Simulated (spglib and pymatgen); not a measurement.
Simulated powder pattern, Cu Kα1, λ = 1.54056 Å (kinematic, ideal powder, no thermal factors, no anomalous dispersion; the 14 strongest lines at most, above 1 %, up to 2θ = 90°):

```tsv
2θ (°)	I/Imax (%)
16.13	38
19.35	36
22.88	38
27.72	43
27.90	87
28.26	98
31.90	71
31.91	85
32.14	100
32.52	99
32.59	62
33.27	51
49.45	36
50.51	41
```

Task: To which candidate does the pattern belong?
A) Ag5Hg4P8Cl5, C2/m (No. 12), a = 14.6495 Å, b = 11.1511 Å, c = 6.3610 Å, α = γ = 90.00°, β = 103.58°
B) Ag2Hg7(P4I3)2, C2/m (No. 12), a = 13.4363 Å, b = 11.2310 Å, c = 8.5336 Å, α = γ = 90.00°, β = 102.69°
C) Ag2Hg7(P4Br3)2, C2/m (No. 12), a = 13.1193 Å, b = 11.1110 Å, c = 8.2772 Å, α = γ = 90.00°, β = 101.47°

Result: C, Ag2Hg7(P4Br3)2, C2/m (No. 12), a = 13.1193 Å, b = 11.1110 Å, c = 8.2772 Å, α = γ = 90.00°, β = 101.47°

Other candidates: Ag2Hg7(P4I3)2, DFT-relaxed, Materials Project mp-672339; Ag5Hg4P8Cl5, DFT-relaxed, Materials Project mp-568540.

The structure is the DFT-relaxed one (GGA, GGA+U or r2SCAN) of Materials Project entry mp-571425. (spglib and pymatgen; tolerance 0.01 Å.)
